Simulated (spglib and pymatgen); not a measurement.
# K$_{2}$Si$_{4}$O$_{9}$ structure problem

An unreduced description of a crystal follows.

```yaml
crystal:
  lattice:
    - [0.06752, 3.91852, 11.47322]
    - [5.00642, 3.91852, 11.47322]
    - [5.14098, 12.26386, 11.47322]
  atoms:
    - { symbol: K, position: [0.73355, 0.17204, 0.81671] }
    - { symbol: K, position: [0.22635, 0.71554, 0.29401] }
    - { symbol: K, position: [0.52355, 0.86064, 0.64291] }
    - { symbol: K, position: [0.03075, 0.31714, 0.16561] }
    - { symbol: O, position: [0.42985, 0.22694, 0.62521] }
    - { symbol: O, position: [0.47025, 0.92994, 0.06721] }
    - { symbol: O, position: [0.37575, 0.40234, 0.73731] }
    - { symbol: O, position: [0.59605, 0.34404, 0.00021] }
    - { symbol: O, position: [0.99355, 0.48894, 0.52531] }
    - { symbol: O, position: [0.99545, 0.79304, 0.20981] }
    - { symbol: O, position: [0.78685, 0.10274, 0.39241] }
    - { symbol: O, position: [0.26165, 0.23964, 0.24981] }
    - { symbol: O, position: [0.96345, 0.94874, 0.53791] }
    - { symbol: O, position: [0.88135, 0.63034, 0.72231] }
    - { symbol: O, position: [0.12375, 0.95314, 0.57881] }
    - { symbol: O, position: [0.22805, 0.20854, 0.44141] }
    - { symbol: O, position: [0.02905, 0.82414, 0.01821] }
    - { symbol: O, position: [0.66105, 0.68864, 0.45941] }
    - { symbol: O, position: [0.26355, 0.54374, 0.93431] }
    - { symbol: O, position: [0.29365, 0.08394, 0.92171] }
    - { symbol: O, position: [0.82725, 0.80574, 0.83441] }
    - { symbol: O, position: [0.13335, 0.07954, 0.88081] }
    - { symbol: Si, position: [0.93995, 0.00524, 0.03021] }
    - { symbol: Si, position: [0.96645, 0.54874, 0.41351] }
    - { symbol: Si, position: [0.31715, 0.02744, 0.42941] }
    - { symbol: Si, position: [0.77185, 0.98084, 0.55891] }
    - { symbol: Si, position: [0.18765, 0.25354, 0.78751] }
    - { symbol: Si, position: [0.48525, 0.05184, 0.90071] }
    - { symbol: Si, position: [0.06945, 0.77914, 0.67211] }
    - { symbol: Si, position: [0.29065, 0.48394, 0.04611] }
```

### Question
What is the symmetry of this crystal? Give space group, standard cell and sites.

### Answer
Triclinic, point group -1, Pearson symbol aP30; the primitive cell holds 30 atoms. Sites, in one of the equivalent choices of origin:

Space group P-1 (No. 2); a = 4.9389 Å, b = 8.3464 Å, c = 12.1241 Å, α = 71.14°, β = 89.68°, γ = 89.08°

```
atom  site  symmetry       x       y       z
----  ----  --------  ------  ------  ------
K       2i         1  0.2574  0.4131  0.6524
K       2i         1  0.2366  0.9358  0.1388
Si      2i         1  0.7161  0.1837  0.5540
Si      2i         1  0.2051  0.4423  0.1460
Si      2i         1  0.2107  0.1996  0.3993
Si      2i         1  0.7064  0.6709  0.0631
O       2i         1  0.2858  0.3490  0.2810
O       2i         1  0.0981  0.7704  0.5656
O       2i         1  0.3940  0.6046  0.0927
O       2i         1  0.4038  0.2116  0.5033
O       2i         1  0.2405  0.3081  0.0754
O       2i         1  0.1065  0.4925  0.8593
O       2i         1  0.2433  0.0200  0.3764
O       2i         1  0.2319  0.7045  0.3669
O       2i         1  0.2490  0.1626  0.9073
```

The structure is the DFT-relaxed one (GGA, GGA+U or r2SCAN) of Materials Project entry mp-558603. By spglib and pymatgen, symprec 0.01 Å.
